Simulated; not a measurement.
Worked example: self-consistent single point of BP (R3m, 2 atoms in the cell) in the unnamed code.

Computed with PBE (plane waves, PAW; the unnamed code).

The change in words: lattice scaled by 0.98; basis.ecutrho_ratio: default → 12. Reference geometry:
```yaml
crystal:
  lattice:
    - [0.00000, 2.28135, 2.28135]
    - [2.28135, 0.00000, 2.28135]
    - [2.28135, 2.28135, 0.00000]
  atoms:
    - { symbol: B, position: [0.00633, 0.00633, 0.00633] }
    - { symbol: P, position: [0.25000, 0.25000, 0.25000] }
```

Reference input (self-consistent single point, DFT, PBE, plane waves, default PAW files): basis.ecutwfc = 420 eV; kpoints.mp_grid.grid = 9 9 9; hamiltonian.xc = pbe; hamiltonian.pseudopotentials = {kind: paw} (the program's default PAW files); scf.occupations.method = fermi_dirac; scf.occupations.width = 0.05 eV. This run's input differs from it in these lines:

Input for the unnamed code:
```diff
@@ -2,10 +2,11 @@
   lattice:
-    - [0.000000, 2.281350, 2.281350]
-    - [2.281350, 0.000000, 2.281350]
-    - [2.281350, 2.281350, 0.000000]
+    - [0.000000, 2.235723, 2.235723]
+    - [2.235723, 0.000000, 2.235723]
+    - [2.235723, 2.235723, 0.000000]
   atoms:
-    - { symbol: B, position_ang: [0.028868, 0.028868, 0.028868] }
-    - { symbol: P, position_ang: [1.140675, 1.140675, 1.140675] }
+    - { symbol: B, position_ang: [0.028291, 0.028291, 0.028291] }
+    - { symbol: P, position_ang: [1.117862, 1.117862, 1.117862] }
 basis:
   ecutwfc: 420.0 eV
+  ecutrho_ratio: 12
 kpoints:
```

Log, with long lists cut:

```
SCF iter   1: F=—  HF=-912.387624 eV  |F-HF|=—  |Δ(HF+E_count)|=         —  Δρ=1.67e-3  dr2=4.56e-4  ethr=1.77e-3  ⟨swp⟩=6.1  Hψ=6359  notcnv=0
all-band conjugate gradients solve this SCF's bands
preconditioner: auto → none
SCF iter   2: F=—  HF=-912.387784 eV  |F-HF|=—  |Δ(HF+E_count)|=   1.60e-4  Δρ=8.96e-4  dr2=1.55e-4  ethr=5.69e-6  ⟨swp⟩=2.4  Hψ=1712  notcnv=0
SCF iter   3: F=—  HF=-912.387766 eV  |F-HF|=—  |Δ(HF+E_count)|=   1.87e-5  Δρ=4.17e-4  dr2=1.59e-5  ethr=1.93e-6  ⟨swp⟩=2.0  Hψ=992  notcnv=0
SCF iter   4: F=—  HF=-912.387786 eV  |F-HF|=—  |Δ(HF+E_count)|=   2.02e-5  Δρ=1.03e-4  dr2=2.39e-6  ethr=1.99e-7  ⟨swp⟩=2.0  Hψ=1020  notcnv=0
iter 5 did not close the SCF: its close was put off for the readings that it lacked (scf_convergence_deferred on its scf_iter line)
SCF iter   5: F=-912.387786 eV  HF=-912.387786 eV  |F-HF|=3.11e-9  |Δ(HF+E_count)|=   2.15e-7  Δρ=8.05e-6  dr2=1.03e-8  ethr=2.98e-8  ⟨swp⟩=2.5  Hψ=1017  notcnv=0
SCF iter   6: F=-912.387786 eV  HF=-912.387786 eV  |F-HF|=1.15e-10  |Δ(HF+E_count)|=   8.20e-9  Δρ=8.68e-7  dr2=1.19e-10  ethr=1.29e-10  ⟨swp⟩=3.2  Hψ=3707  notcnv=0
SCF 1 converged in 6 iterations: F = -912.387786 eV  dr2 = 1.19e-10
Free energy (F): -912.387786 eV
Internal energy: -912.387785 eV  (E = F + TS)
E sigma→0 (E₀):  -912.387785 eV
Entropy (-TS):   -0.000001 eV (-0.000 meV/atom)
Fermi energy:    10.549325 eV
--- Forces (eV/Å), atoms counted from 1 ---
  atom   1  B     -0.64270302    -0.64270302    -0.64270302
  atom   2  P      0.64270237     0.64270237     0.64270237
--- Stress (GPa, compression-positive) ---
        9.402793       2.097384       2.097384
        2.097384       9.402793       2.097384
        2.097384       2.097384       9.402793
  P = ⅓ Tr σ = 9.4028 GPa (94.028 kbar)
  The stress holds the Pulay correction. Without it, at fixed plane waves, as pw.x and ABINIT print it: P = 9.2610 GPa
```

The run converged in 6 iterations. Against the reference run the free energy goes up by 16.6 meV/atom, the pressure goes from -1.26 to 9.40 GPa, the largest force goes from 1.004 to 1.113 eV/Å and the gap on the mesh goes from 1.040 to 0.940 eV. The full log also holds: “iter 5 did not close the SCF: its close was put off for the readings that it lacked (scf_convergence_deferred on its scf_iter line)”.

The starting cell has typed, rounded lattice constants, without a prior relaxation at this level. Its lattice was rescaled by up to half a per cent. One atom was moved a little off its site on purpose. For this run, on top of that: lattice scaled by 0.98. Forces in this geometry exceed 1 eV/Å. The unnamed code's pressure includes its estimate of the finite-basis (Pulay) stress.
